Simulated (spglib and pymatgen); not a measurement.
Li$_{6}$Ni$_{2}$N$_{3}$ in Amm2

Space group Amm2 (No. 38); a = 3.5233 Å, b = 11.2362 Å, c = 6.4614 Å, α = β = γ = 90.00°

```csv
atom,site,symmetry,x,y,z
Li,4e,m..,0.5000,0.1618,0.4961
Li,4e,m..,0.5000,0.1258,0.1359
Li,2b,mm2,0.5000,0.5000,0.2252
Li,2a,mm2,0.0000,0.0000,0.3685
Ni,4d,m..,0.0000,0.3170,0.3193
N,2b,mm2,0.5000,0.5000,0.8651
N,4e,m..,0.5000,0.3179,0.3194
```

Q: What layers does a cut along (010) meet, and what is the surface unit cell?

A: Surface mesh 3.523 Å × 6.461 Å, angle 90.0°, area 22.77 Å². The stacking repeats (up to a lateral shift) every 5.618 Å. Layers (atoms within 0.1 Å grouped), per mesh:

| layer | height (Å) | atoms | gap to next (Å) |
|---|---|---|---|
| 1 | 0.01 | Ni N | 0.23 |
| 2 | 0.24 | Li | 0.40 |
| 3 | 0.64 | Li | 1.41 |
| 4 | 2.06 | Li2 N | 1.41 |
| 5 | 3.47 | Li | 0.40 |
| 6 | 3.87 | Li | 0.23 |
| 7 | 4.11 | N Ni | 1.52 |

The structure is the DFT-relaxed one (GGA, GGA+U or r2SCAN) of Materials Project entry mp-1222476. By spglib and pymatgen, symprec 0.01 Å.
